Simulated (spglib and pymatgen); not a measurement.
Simulated powder pattern, Cu Kα, λ = 1.54184 Å (kinematic, ideal powder, no thermal factors, no anomalous dispersion; the 14 strongest lines at most, above 1 %, up to 2θ = 90°):

```csv
2θ (°),I/Imax (%)
20.10,16
35.19,42
40.09,15
40.85,40
42.28,64
46.33,20
47.23,100
49.97,8.0
50.98,29
63.14,7.6
68.01,15
74.39,27
74.68,18
83.05,20
```

Task: Which structure gives this pattern?
A. Mg6Ni16Ge7, Fm-3m (No. 225), a = b = c = 11.4330 Å, α = β = γ = 90.00°
B. Mg(NiGe)6, P6/mmm (No. 191), a = b = 5.1011 Å, c = 7.8390 Å, α = β = 90.00°, γ = 120.00°
C. Pr2Ni3Ge5, Ibam (No. 72), a = 9.7889 Å, b = 11.7564 Å, c = 5.9345 Å, α = β = γ = 90.00°
D. Y4MgNi, F-43m (No. 216), a = b = c = 13.6892 Å, α = β = γ = 90.00°

Result: B, Mg(NiGe)6, P6/mmm (No. 191), a = b = 5.1011 Å, c = 7.8390 Å, α = β = 90.00°, γ = 120.00°

Other candidates: Y4MgNi, DFT-relaxed, Materials Project mp-1207825; Pr2Ni3Ge5, DFT-relaxed, Materials Project mp-1188239; Mg6Ni16Ge7, DFT-relaxed, Materials Project mp-21725.

The structure is the DFT-relaxed one (GGA, GGA+U or r2SCAN) of Materials Project entry mp-1104779. (spglib and pymatgen; tolerance 0.01 Å.)
